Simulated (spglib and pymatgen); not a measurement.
## NdTe$_{2}$ in P4/nmm

Space group P4/nmm, origin choice 1 (No. 129); a = b = 4.5144 Å, c = 9.1707 Å, α = β = γ = 90.00°

```csv
atom,site,symmetry,x,y,z
Nd,2c,4mm,0.5000,0.0000,0.2721
Te,2c,4mm,0.0000,0.5000,0.3703
Te,2a,-4m2,0.0000,0.0000,0.0000
```

**Question.** Do the factor-group analysis of the Γ-point phonons.

**Answer.** Point group 4/mmm, 6 atoms in the primitive cell, 18 modes. Γ = 2A1g + B1g + 3Eg + 3A2u + 3Eu. Acoustic: A2u + Eu. IR active: 2A2u + 2Eu. Raman active: 2A1g + B1g + 3Eg. Silent: none. (Labels as in phonopy's character tables, standard setting.)

**Question.** Can this crystal be polar, piezoelectric or chiral, and how many independent tensor components has it?

**Answer.** 
```
Property                                                                                Value
------------------------  -------------------------------------------------------------------
Point group                                                                             4/mmm
Centre of inversion                                                                       yes
Chiral (Sohncke) group                                                                     no
Spontaneous polarisation                                                            forbidden
Dielectric tensor                                       2 independent; non-zero ε11, ε22, ε33
Piezoelectric tensor                                                                 all zero
Elastic tensor            6 independent; non-zero C11, C12, C13, C22, C23, C33, C44, C55, C66
```

(Cartesian frame: a along x, b in the xy plane; Voigt indices.)

The structure is the DFT-relaxed one (GGA, GGA+U or r2SCAN) of Materials Project entry mp-2550. Worked out with spglib and pymatgen to 0.01 Å.
